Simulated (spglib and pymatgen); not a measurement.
Space group I4/mmm (No. 139); a = b = 3.9880 Å, c = 10.2564 Å, α = β = γ = 90.00°

```csv
atom,site,symmetry,x,y,z
Nd,2a,4/mmm,0.0000,0.0000,0.0000
Co,4d,-4m2,0.0000,0.5000,0.2500
Ge,4e,4mm,0.0000,0.0000,0.3670
```

Question: Which lines does a powder of this crystal give with Fe Kα radiation (λ = 1.93735 Å)?

Answer: Simulated powder pattern, Fe Kα, λ = 1.93735 Å (kinematic, ideal powder, no thermal factors, no anomalous dispersion; the 30 strongest lines at most, above 1 %, up to 2θ = 90°):

| 2θ (°) | d (Å) | I/Imax (%) | hkl |
|---|---|---|---|
| 30.21 | 3.717 | 6.4 | (101) |
| 40.18 | 2.820 | 26 | (110) |
| 43.83 | 2.596 | 100 | (103) |
| 44.39 | 2.564 | 5.0 | (004) |
| 46.16 | 2.471 | 79 | (112) |
| 58.13 | 1.994 | 55 | (200) |
| 61.41 | 1.897 | 8.7 | (114) |
| 64.15 | 1.824 | 23 | (105) |
| 66.91 | 1.757 | 1.5 | (211) |
| 75.56 | 1.581 | 43 | (213) |
| 75.96 | 1.574 | 4.0 | (204) |
| 83.01 | 1.462 | 23 | (116) |
| 86.79 | 1.410 | 19 | (220) |

The structure is the DFT-relaxed one (GGA, GGA+U or r2SCAN) of Materials Project entry mp-4999. (spglib and pymatgen; tolerance 0.01 Å.)
